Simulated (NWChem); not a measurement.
```
             SMILES    formula  geometry optimised at
-  ----------------  ---------  ---------------------
A          C=CB(C)N     C3H8BN    PBE-D3(BJ)/def2-SVP
B  F[SiH2]N[SiH2]Cl  Si2NH5ClF    PBE-D3(BJ)/def2-SVP
C       N[SiH](O)Br   SiNH4OBr          PBE0/def2-SVP
D    [Ca]([Br])[OH]     CaHOBr    PBE-D3(BJ)/def2-SVP
```

Q: Rank by vertical ionisation energy (ΔSCF), lowest first, as NWChem gives it at Hartree-Fock/6-31G*. Flexible species stand in one conformer each, which need not be the lowest.

A: A (8.22 eV), D (8.55 eV), C (9.18 eV), B (10.84 eV)
